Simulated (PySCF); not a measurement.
Gas-phase reaction: 2 SO₂ + NO₂ ⇌ 2 SO₃ + N

Computed with PySCF (xtb for GFN2) and rigid-rotor harmonic-oscillator thermochemistry at 1 bar. Table values come from the NASA 1993 polynomials. † marks an energy on the PBE0/def2-TZVP geometry and frequencies; other levels use their own. CCSD(T) freezes the core. 6-31G* has spherical d functions here. Open shells (unrestricted): NO₂ (multiplicity 2), N (multiplicity 4); the rest are closed-shell singlets. GFN2 has no spin-polarisation term. B3LYP is the form with VWN-RPA correlation. CCSD(T) isn't extrapolated to the basis-set limit; its ΔH°(298 K) is 369.9 kJ in def2-SVP and 222.7 kJ in def2-TZVPP. The harmonic model lacks anharmonicity and excited electronic states, which grow with temperature; levels with a mode under 35 cm⁻¹ are left out. Warning, large T1 diagnostic: SO₂ (CCSD(T)/def2-TZVPP†).

```
level                ΔH°(298 K), kJ  minus table  ΔG°(1800 K), kJ
-------------------  --------------  -----------  ---------------
table                         240.7            -            349.6
B3LYP/6-31G*                  381.9        141.2            482.8
B3LYP/def2-TZVP†              287.4         46.7            393.6
CCSD(T)/def2-TZVPP†           222.7        -18.0            329.0
GFN2-xTB                      615.1        374.4            710.1
HF/6-31G*                      60.1       -180.6            167.7
M06-2X/def2-TZVP†             231.5         -9.2            337.7
PBE/def2-SVP                  459.4        218.7            558.6
PBE/def2-TZVP†                331.9         91.2            438.2
PBE0/def2-SVP†                387.7        147.0            494.0
r2SCAN/def2-TZVP†             235.3         -5.4            341.5
ωB97X-V/def2-TZVP†            252.4         11.7            358.6
```
